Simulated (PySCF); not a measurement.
Job for PySCF: R-HF/3-21G on C4H8 (SMILES CC1CC1).

```python
from pyscf import gto, scf, dft, mp
from pyscf.data.elements import chemcore

mol = gto.M(
    atom='''
    C    -1.36779066    0.54631949    0.09206463
    C    -0.05453255   -0.04318990    0.53997034
    C     1.22193986    0.33972378   -0.15445313
    C     0.65648674   -1.04751264   -0.32256879
    H    -1.38034198    0.68498553   -0.99159431
    H    -1.54390232    1.52125606    0.55317876
    H    -2.20550069   -0.10519491    0.35266031
    H     0.02559523   -0.20528678    1.60918570
    H     2.11998532    0.45740395    0.43689184
    H     1.15038172    1.01852839   -0.99479167
    H     0.20660267   -1.29648718   -1.27529639
    H     1.17107666   -1.87054581    0.15475274
    ''',
    basis='3-21g',
    charge=0, spin=0, verbose=3, max_memory=1800)
mf = scf.RHF(mol)
mf.conv_tol = 1e-8
mf.max_cycle = 100
mf.kernel()
if not mf.converged:
    mf = mf.newton().run(mf.mo_coeff, mf.mo_occ)
```

Output:

```
converged SCF energy = -155.222528512208
```

Self-consistency was reached.

Cost: roughly 0.3 core-seconds.
